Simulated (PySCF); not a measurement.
Gas-phase reaction: 2 B₃O₃H₃ → B₂H₆ + 4 B + 3 O₂

Computed with PySCF and rigid-rotor harmonic-oscillator thermochemistry at 1 bar. † marks an energy on the PBE0/def2-TZVP geometry and frequencies; other levels use their own. MP2 and CCSD(T) freeze the core. 6-31G* has spherical d functions here. Open shells (unrestricted): B (multiplicity 2, electronic degeneracy 6), O₂ (multiplicity 3); the rest are closed-shell singlets. Spin-orbit splitting is ignored; it lowers the true energy and changes the entropy of B. B3LYP is the form with VWN-RPA correlation. MP2 isn't extrapolated to the basis-set limit; its ΔH°(298 K) is 4743.2 kJ in def2-SVP and 4736.4 kJ in def2-TZVPP. CCSD(T) isn't extrapolated to the basis-set limit; its ΔH°(298 K) is 4558.1 kJ in def2-SVP and 4538.6 kJ in def2-TZVPP. The harmonic model lacks anharmonicity and excited electronic states, which grow with temperature; levels with a mode under 35 cm⁻¹ are left out.

| level | ΔE electronic, kJ | ΔH°(298 K), kJ | ΔS°(298 K), J/K | ΔG°(1000 K), kJ |
|---|---|---|---|---|
| B3LYP/6-31G* | 4668 | 4605 | 889 | 3703 |
| BLYP/def2-TZVP† | 4492 | 4430 | 887 | 3530 |
| CCSD(T)/def2-TZVPP† | 4601 | 4539 | 887 | 3639 |
| MP2/def2-SVP† | 4805 | 4743 | 887 | 3843 |
| PBE/def2-TZVP† | 4581 | 4519 | 887 | 3619 |
ΔH° is lowest at BLYP/def2-TZVP† and highest at MP2/def2-SVP†. No reference value is set beside these.
